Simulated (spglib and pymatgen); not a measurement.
```cif
data_Nd16O56Sn16
_chemical_formula_sum 'Nd16 Sn16 O56'
_space_group_name_H-M_alt 'Fd-3m :1'
_space_group_IT_number 227
_space_group_name_Hall 'F 4d 2 3 -1d'
_cell_length_a 10.61871
_cell_length_b 10.61871
_cell_length_c 10.61871
_cell_angle_alpha 90.000
_cell_angle_beta 90.000
_cell_angle_gamma 90.000
loop_
_atom_site_label
_atom_site_type_symbol
_atom_site_symmetry_multiplicity
_atom_site_Wyckoff_symbol
_atom_site_fract_x
_atom_site_fract_y
_atom_site_fract_z
_atom_site_occupancy
Nd1 Nd 16 d 0.62500 0.62500 0.62500 1
Sn1 Sn 16 c 0.12500 0.12500 0.12500 1
O1 O 8 b 0.50000 0.50000 0.50000 1
O2 O 48 f 0.00000 0.00000 0.20783 1
```

Compute the powder pattern for neutron radiation (λ = 1.5401 Å).

Simulated powder pattern, neutron, λ = 1.5401 Å (kinematic, ideal powder, no thermal factors, coherent scattering alone; the 30 strongest lines at most, above 1 %, up to 2θ = 90°):

| 2θ (°) | d (Å) | I/Imax (%) | hkl |
|---|---|---|---|
| 27.83 | 3.202 | 3.0 | (311) |
| 29.10 | 3.065 | 41 | (222) |
| 33.72 | 2.655 | 1.4 | (400) |
| 36.85 | 2.436 | 23 | (331) |
| 41.62 | 2.168 | 5.9 | (422) |
| 44.27 | 2.044 | 17 | (333)+(511) |
| 48.44 | 1.877 | 100 | (440) |
| 54.60 | 1.679 | 3.0 | (620) |
| 56.79 | 1.619 | 2.0 | (533) |
| 57.51 | 1.601 | 37 | (622) |
| 62.38 | 1.487 | 10 | (551)+(711) |
| 67.70 | 1.382 | 17 | (731)+(553) |
| 70.92 | 1.327 | 23 | (800) |
| 72.82 | 1.297 | 21 | (733) |
| 75.95 | 1.251 | 18 | (822)+(660) |
| 77.81 | 1.226 | 4.7 | (555)+(751) |
| 78.43 | 1.218 | 24 | (662) |
| 80.88 | 1.187 | 3.5 | (840) |
| 82.70 | 1.166 | 8.1 | (753)+(911) |
| 85.73 | 1.132 | 4.0 | (664) |

Structure: Materials Project mp-17114, relaxed with DFT. Analysis: spglib and pymatgen, 0.01 Å.
